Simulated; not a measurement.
Unnamed-code run on the (100) slab of MgH2 (cut from a parent of space group no. 136; 12 atoms in the cell): self-consistent single point.

Computed with PBE, PAW files (plane waves; the unnamed code).

```xyz
12
Lattice="4.5336 0.0000 0.0000 0.0000 3.0291 0.0000 0.0000 0.0000 22.5775" Properties=species:S:1:pos:R:3 pbc="T T T"
Mg     0.0000     0.0000    10.1554
Mg     2.2668     1.5145     7.8886
H      1.3782     0.0000     7.0000
H      0.8886     1.5145     9.2668
H      3.6450     1.5145    11.0440
H      3.1554     0.0000     8.7772
Mg     0.0000     0.0000    14.6889
Mg     2.2668     1.5145    12.4222
H      1.3782     0.0000    11.5336
H      0.8886     1.5145    13.8004
H      3.6450     1.5145    15.5775
H      3.1554     0.0000    13.3107
```

Reference input (self-consistent single point, DFT, PBE, plane waves, PAW files): basis.ecutwfc = 420 eV; kpoints.mp_grid.grid = 5 7 1; hamiltonian.xc = pbe; hamiltonian.pseudopotentials = {kind: paw} (the program's default PAW files); scf.occupations.method = fermi_dirac; scf.occupations.width = 0.01 eV. This run's input differs from it in these lines:

Input for the unnamed code:
```diff
@@ -21,3 +21,3 @@
 kpoints:
-  mp_grid: { grid: [5, 7, 1] }
+  mp_grid: { grid: [7, 11, 1] }
 hamiltonian:
```

Output, abridged:

```
SCF iter   1: F=—  HF=-7826.302931 eV  |F-HF|=—  |Δ(HF+E_count)|=         —  Δρ=5.33e-2  dr2=9.10e0  ethr=3.10e-3  ⟨swp⟩=7.8  Hψ=4515  notcnv=0  defer=17
all-band conjugate gradients solve this SCF's bands
preconditioner: auto → Resta (q_TF=auto, 1.999 Å⁻¹)
SCF iter   2: F=—  HF=-7823.630815 eV  |F-HF|=—  |Δ(HF+E_count)|=    2.67e0  Δρ=2.07e-2  dr2=1.57e0  ethr=3.10e-3  ⟨swp⟩=2.2  Hψ=1427  notcnv=0  defer=125
   [... lines left out ...]
SCF iter   5: F=—  HF=-7823.212451 eV  |F-HF|=—  |Δ(HF+E_count)|=   4.04e-4  Δρ=1.42e-4  dr2=8.83e-5  ethr=7.01e-6  ⟨swp⟩=3.2  Hψ=1189  notcnv=0  defer=123
SCF iter   6: F=—  HF=-7823.212532 eV  |F-HF|=—  |Δ(HF+E_count)|=   8.10e-5  Δρ=3.15e-5  dr2=3.65e-6  ethr=1.84e-7  ⟨swp⟩=3.0  Hψ=1409  notcnv=0  defer=117
SCF iter   7: F=—  HF=-7823.212539 eV  |F-HF|=—  |Δ(HF+E_count)|=   6.22e-6  Δρ=8.48e-6  dr2=2.19e-7  ethr=7.61e-9  ⟨swp⟩=2.1  Hψ=1144  notcnv=0  defer=117
SCF iter   8: F=-7823.212539 eV  HF=-7823.212539 eV  |F-HF|=1.67e-9  |Δ(HF+E_count)|=   3.00e-7  Δρ=1.36e-6  dr2=5.65e-9  ethr=2.08e-10  ⟨swp⟩=15.4  Hψ=5086  notcnv=0
SCF 1 converged in 8 iterations: F = -7823.212539 eV  dr2 = 5.65e-9
Free energy (F): -7823.212539 eV
Internal energy: -7823.212539 eV  (E = F + TS)
E sigma→0 (E₀):  -7823.212539 eV
Fermi energy:    -0.885577 eV
--- Forces (eV/Å), atoms counted from 1 ---
  atom   1  Mg     0.06052683     0.00000000    -0.00491203
  atom   2  Mg    -0.82367987    -0.00000000    -0.00978144
  atom   3  H      0.49620191     0.00000000     0.05170092
  atom   4  H      0.00519411     0.00000000     0.05327076
  atom   5  H      0.01208918     0.00000000    -0.02916362
  atom   6  H      0.24964107     0.00000000    -0.04770057
  atom   7  Mg    -0.82367987    -0.00000000     0.00978144
  atom   8  Mg     0.06052683     0.00000000     0.00491203
  atom   9  H      0.01208918     0.00000000     0.02916362
   [... lines left out ...]
  atom  12  H      0.00519411     0.00000000    -0.05327076
--- Stress (GPa, compression-positive) ---
       -0.621265      -0.000000       0.000000
       -0.000000      -1.719505       0.000000
        0.000000       0.000000      -0.168914
  P = ⅓ Tr σ = -0.8366 GPa (-8.366 kbar)
  The stress holds the Pulay correction. Without it, at fixed plane waves, as pw.x and ABINIT print it: P = -0.8750 GPa
```

The run converged in 8 iterations. Against the reference run the free energy is nearly the same (within 1 meV/atom), the largest force stays at 0.824 eV/Å and the gap on the mesh goes from 3.360 to 3.280 eV.

The starting cell has typed, rounded lattice constants, without a prior relaxation at this level. The slab is cut from that crystal, and its faces are unrelaxed. Its lattice was rescaled by up to half a per cent.
